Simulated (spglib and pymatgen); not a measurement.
Total pair distribution g(r) of the ideal crystal, all pairs weighted alike, broadened by a Gaussian of σ = 0.08 Å:

| r (Å) | g(r) |
|---|---|
| 1.2 | 0.00 |
| 1.3 | 0.09 |
| 1.4 | 0.74 |
| 1.5 | 1.32 |
| 1.6 | 0.50 |
| 1.7 | 0.04 |
| 1.8 | 0.01 |
| 1.9 | 0.18 |
| 2.0 | 1.51 |
| 2.1 | 2.69 |
| 2.2 | 1.01 |
| 2.3 | 0.08 |
| 2.4 | 0.08 |
| 2.5 | 0.83 |
| 2.6 | 1.76 |
| 2.7 | 0.79 |
| 2.8 | 0.15 |
| 2.9 | 0.85 |
| 3.0 | 2.72 |
| 3.1 | 3.18 |
| 3.2 | 1.46 |
| 3.3 | 0.64 |
| 3.4 | 0.31 |
| 3.5 | 0.36 |
| 3.6 | 0.91 |
| 3.7 | 1.28 |
| 3.8 | 0.49 |
| 3.9 | 0.54 |
| 4.0 | 0.73 |
| 4.1 | 0.55 |
| 4.2 | 1.39 |
| 4.3 | 1.76 |
| 4.4 | 1.28 |
| 4.5 | 0.36 |
| 4.6 | 0.15 |
| 4.7 | 1.05 |
| 4.8 | 2.27 |
| 4.9 | 1.31 |
| 5.0 | 0.70 |
| 5.1 | 0.80 |
| 5.2 | 0.80 |
| 5.3 | 0.47 |
| 5.4 | 0.47 |
| 5.5 | 0.74 |
| 5.6 | 1.70 |
| 5.7 | 1.82 |
| 5.8 | 1.33 |
| 5.9 | 0.94 |
| 6.0 | 1.47 |

To which candidate does the pair distribution belong?
A. NdNi2B2C, I4/mmm (No. 139), a = b = 3.6811 Å, c = 9.9721 Å, α = β = γ = 90.00°
B. GdNi2B2C, I4/mmm (No. 139), a = b = 3.5853 Å, c = 10.2925 Å, α = β = γ = 90.00°
C. ErNi2B2C, I4/mmm (No. 139), a = b = 3.5123 Å, c = 10.4341 Å, α = β = γ = 90.00°

A, NdNi2B2C, I4/mmm (No. 139), a = b = 3.6811 Å, c = 9.9721 Å, α = β = γ = 90.00°

Other candidates: ErNi2B2C, DFT-relaxed, Materials Project mp-6098; GdNi2B2C, DFT-relaxed, Materials Project mp-20728.

Coordinates from mp-6102 of the Materials Project (computed, not measured). Worked out with spglib and pymatgen to 0.01 Å.
